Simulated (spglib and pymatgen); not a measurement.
## Al₃(Ni₁₀B₃)₂ in Fm-3m

Space group Fm-3m (No. 225); a = 10.380 Å, b = 10.380 Å, c = 10.380 Å, α = 90.00°, β = 90.00°, γ = 90.00°

```json
[
 {"atom": "Al", "site": "4a", "symmetry": "m-3m", "x": "0.0000", "y": "0.0000", "z": "0.0000"},
 {"atom": "Al", "site": "8c", "symmetry": "-43m", "x": "0.2500", "y": "0.2500", "z": "0.2500"},
 {"atom": "Ni", "site": "48h", "symmetry": "m.m2", "x": "0.0000", "y": "0.1692", "z": "0.1692"},
 {"atom": "Ni", "site": "32f", "symmetry": ".3m", "x": "0.3824", "y": "0.3824", "z": "0.3824"},
 {"atom": "B", "site": "24e", "symmetry": "4m.m", "x": "0.0000", "y": "0.0000", "z": "0.2739"}
]
```

Question: Do the factor-group analysis of the Γ-point phonons.

Answer: Point group m-3m, 29 atoms in the primitive cell, 87 modes. Γ = 3A1g + A2g + 4Eg + 4T1g + 6T2g + 2A2u + 2Eu + 9T1u + 4T2u. Acoustic: T1u. IR active: 8T1u. Raman active: 3A1g + 4Eg + 6T2g. Silent: A2g + 4T1g + 2A2u + 2Eu + 4T2u. (Labels as in phonopy's character tables, standard setting.)

The structure is the DFT-relaxed one (GGA, GGA+U or r2SCAN) of Materials Project entry mp-505472. Worked out with spglib and pymatgen to 0.01 Å.
